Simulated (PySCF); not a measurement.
Calculation: TPSSh-D3(BJ)/def2-TZVP (PySCF). Isolated molecules, 0 K electronic values unless said otherwise. One relaxed conformer stands for a flexible species; it need not be the lowest. Excitations are Tamm–Dancoff values on a coarser integration grid. The basis has no diffuse functions, so Rydberg states are missing or too high.

Reference species (SMILES): `[H]/[O+]=C\C(C)=O` (O–C–C–O torsion 0°) (charge +1, multiplicity 1).

```yaml
S1–T1 gap (TDA): 0.54 eV
HOMO: -13.93 eV
```

Changed species: `[O+](/[H])=C/B(O)O` (X = borono, proton added; the reference has X = acetyl, proton added).

### Question
Give the shifts of the S1–T1 gap (TDA) and HOMO.

### Answer
the S1–T1 gap (TDA) drops by 0.04 eV, to 0.50 eV; the HOMO falls by 0.03 eV, to -13.96 eV.
